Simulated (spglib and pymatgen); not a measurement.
## Yb(SiAg)2 in I4/mmm

```cif
data_Ag4Si4Yb2
_chemical_formula_sum 'Yb2 Si4 Ag4'
_space_group_name_H-M_alt 'I4/mmm'
_space_group_IT_number 139
_space_group_name_Hall '-I 4 2'
_cell_length_a 4.27778
_cell_length_b 4.27778
_cell_length_c 10.52388
_cell_angle_alpha 90.000
_cell_angle_beta 90.000
_cell_angle_gamma 90.000
loop_
_atom_site_label
_atom_site_type_symbol
_atom_site_symmetry_multiplicity
_atom_site_Wyckoff_symbol
_atom_site_fract_x
_atom_site_fract_y
_atom_site_fract_z
_atom_site_occupancy
Yb1 Yb 2 a 0.00000 0.00000 0.00000 1
Si1 Si 4 e 0.00000 0.00000 0.39185 1
Ag1 Ag 4 d 0.00000 0.50000 0.25000 1
```

Problem. Do the factor-group analysis of the Γ-point phonons.

Solution. Point group 4/mmm, 5 atoms in the primitive cell, 15 modes. Γ = A1g + B1g + 2Eg + 3A2u + 3Eu. Acoustic: A2u + Eu. IR active: 2A2u + 2Eu. Raman active: A1g + B1g + 2Eg. Silent: none. (Labels as in phonopy's character tables, standard setting.)

Structure: Materials Project mp-10668, relaxed with DFT. Worked out with spglib and pymatgen to 0.01 Å.
